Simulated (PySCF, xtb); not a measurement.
Si(CCH)2(H)(OH) (C4H4OSi), SMILES C([SiH](C#C)O)#C.

xtb with GFN2-xTB at its own geometry gives an orbital gap of 5.34 eV and a dipole moment of 1.24 D.

Coordinates come from a TPSSh-D3(BJ)/def2-SVP optimisation. This is a generated structure with no PubChem entry under its InChIKey; it may be hypothetical. One conformer was computed; it need not be the lowest.

Q: What does PySCF with PBE/def2-TZVP give? (The exact figures need the calculation; the answer reports its results.)

A: gap 5.08 eV (levels -6.99 and -1.91 eV), dipole 1.85 D.
